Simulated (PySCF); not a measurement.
A structure optimised at B3LYP-D3(BJ)/def2-SVP, used in a PySCF frequency run:

```xyz
5

F     -1.2946     0.7474     0.8909
Si     0.0000     0.0000     0.3321
F      0.0000    -1.4948     0.8909
F      1.2946     0.7474     0.8909
Cl     0.0000     0.0000    -1.6884
```

Question: Write its SMILES, formula and point group.

Answer: F[Si](F)(F)Cl, ClF₃Si, C3v

Question: What are its rotational constants (standard atomic weights)?

Answer: 3.9683, 2.3719, 2.3719 GHz
